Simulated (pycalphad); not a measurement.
An equivalent pycalphad script:

```python
from pycalphad import Database, equilibrium, calculate, variables as v
import numpy as np
db = Database('COST507.tdb')
comps = ['AL', 'TA', 'VA']
phases = ['AL3M_D022', 'AL3TA2_H', 'AL3TA2_L', 'BCC_A2', 'FCC_A1', 'LIQUID', 'SIGMA']
eq = equilibrium(db, comps, phases, {v.X('TA'): 0.099, v.T: np.arange(1850, 499, -25), v.P: 101325, v.N: 1}, output=['HM', 'SM'])
```

Source of the numbers: pycalphad with the COST 507 light-alloy database (1999); pressure 1 atm. The data set is of 1999 and partly superseded. Phase fractions are per mole of atoms. Kinetics are ignored, which matters at the lower temperatures.

Results at three of the temperatures:

```
T = 1175.00 K, P = 101325 Pa, N = 1 mol of atoms
G = -66638 J/mol, H = 19281 J/mol, S = 73.12 J/(mol K)  (SER reference)
chemical potentials (J/mol): Al -56031, Ta -163173
phase             fraction      x(Al)      x(Ta)
LIQUID              0.6069     0.9988     0.0012
AL3M_D022           0.3931     0.7500     0.2500
```

```
T = 875.00 K, P = 101325 Pa, N = 1 mol of atoms
G = -46455 J/mol, H = 3200 J/mol, S = 56.75 J/(mol K)  (SER reference)
chemical potentials (J/mol): Al -34409, Ta -156086
phase             fraction      x(Al)      x(Ta)
FCC_A1              0.6054     0.9994   0.000586
AL3M_D022           0.3946     0.7500     0.2500
```

```
T = 775.00 K, P = 101325 Pa, N = 1 mol of atoms
G = -40966 J/mol, H = 94 J/mol, S = 52.98 J/(mol K)  (SER reference)
chemical potentials (J/mol): Al -28812, Ta -151581
phase             fraction      x(Al)      x(Ta)
FCC_A1              0.6046     0.9997   0.000258
AL3M_D022           0.3954     0.7500     0.2500
```

Changes of the phase set, refined by bisection:

```csv
T (°C),phases above,phases below
1526.0,liquid,AL3M_D022 + liquid
660.9,AL3M_D022 + liquid,AL3M_D022 + fcc
```

Database names, with the compositions (at.%) that they take in these runs: AL3M_D022: Al 75 Ta 25. FCC_A1 is fcc.
